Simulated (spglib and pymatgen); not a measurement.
This cell was written in a non-standard basis with a shifted origin.

```cif
data_As4Cs4O12
_chemical_formula_sum 'As4 Cs4 O12'
_space_group_name_H-M_alt 'P 1'
_space_group_IT_number 1
_cell_length_a 14.27837
_cell_length_b 8.06906
_cell_length_c 12.93026
_cell_angle_alpha 105.812
_cell_angle_beta 154.902
_cell_angle_gamma 55.589
loop_
_space_group_symop_operation_xyz
  'x, y, z'
loop_
_atom_site_label
_atom_site_type_symbol
_atom_site_fract_x
_atom_site_fract_y
_atom_site_fract_z
_atom_site_occupancy
As1 As 0.05686 0.78778 0.47319 1
As2 As 0.73224 0.11240 0.97319 1
As3 As 0.27842 0.61240 0.01937 1
As4 As 0.60304 0.28778 0.51937 1
Cs1 Cs 0.76446 0.55893 0.95194 1
Cs2 Cs 0.35314 0.05893 0.04062 1
Cs3 Cs 0.57082 0.84125 0.54062 1
Cs4 Cs 0.98214 0.34125 0.45194 1
O1 O 0.55996 0.60274 0.29125 1
O2 O 0.11976 0.89626 0.64457 1
O3 O 0.34434 0.45009 0.17298 1
O4 O 0.32318 0.39626 0.34799 1
O5 O 0.49094 0.45009 0.81958 1
O6 O 0.86526 0.29744 0.79125 1
O7 O 0.47002 0.10274 0.70131 1
O8 O 0.01210 0.00392 0.14457 1
O9 O 0.99094 0.95009 0.31958 1
O10 O 0.21552 0.50392 0.84799 1
O11 O 0.77532 0.79744 0.20131 1
O12 O 0.84434 0.95009 0.67298 1
```

### Question
Find the space group, the conventional cell and the occupied Wyckoff positions.

### Answer
Orthorhombic, point group mmm, Pearson symbol oP20; the primitive cell holds 20 atoms. Sites, in one of the equivalent choices of origin:

Space group Pbcm (No. 57); a = 6.056 Å, b = 11.780 Å, c = 5.332 Å, α = β = γ = 90.00°

| atom | site | symmetry | x | y | z |
|---|---|---|---|---|---|
| Cs | 4d | ..m | 0.0443 | 0.8912 | 0.2500 |
| As | 4d | ..m | 0.4769 | 0.1623 | 0.2500 |
| O | 4d | ..m | 0.2050 | 0.1526 | 0.2500 |
| O | 4d | ..m | 0.6483 | 0.0538 | 0.2500 |
| O | 4c | 2.. | 0.5733 | 0.2500 | 0.0000 |

Coordinates from mp-776093 of the Materials Project (computed, not measured). Worked out with spglib and pymatgen to 0.01 Å.
